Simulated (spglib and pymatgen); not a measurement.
## Gd$_{2}$MnCoO$_{6}$: a form to analyse

```
CELL_PARAMETERS angstrom
      5.32564     0.00000     0.00000
      0.00000     5.68133     0.00000
     -5.28425     0.00000     7.51173
ATOMIC_POSITIONS crystal
  Gd 0.76831 0.42864 0.25012
  Gd 0.23169 0.57136 0.74988
  Gd 0.23169 0.92864 0.24988
  Gd 0.76831 0.07136 0.75012
  Mn 0.50000 0.50000 0.50000
  Mn 0.50000 0.00000 0.00000
  Co 0.00000 0.50000 0.00000
  Co 0.00000 0.00000 0.50000
  O  0.64589 0.03135 0.24718
  O  0.35411 0.96865 0.75282
  O  0.35411 0.53135 0.25282
  O  0.64589 0.46865 0.74718
  O  0.84200 0.18261 0.04945
  O  0.15800 0.81739 0.95055
  O  0.15800 0.68261 0.45055
  O  0.84200 0.31739 0.54945
  O  0.73835 0.79099 0.55328
  O  0.26165 0.20901 0.44672
  O  0.26165 0.29099 0.94672
  O  0.73835 0.70901 0.05328
```

**Question.** Compute the reciprocal basis b1, b2, b3 (a_i·b_j = 2π δ_ij).

**Answer.** rows in 1/Å:
```
1.1798  0.0000  0.8299
0.0000  1.1059  0.0000
0.0000  0.0000  0.8365
```

Zone volume 1.091 Å⁻³.

**Question.** Reduce the Γ-centred 10×8×6 Monkhorst–Pack mesh by symmetry and time reversal: how many points are left?

**Answer.** 160 of 480.

Structure: Materials Project mp-1224833, relaxed with DFT. Worked out with spglib and pymatgen to 0.01 Å.
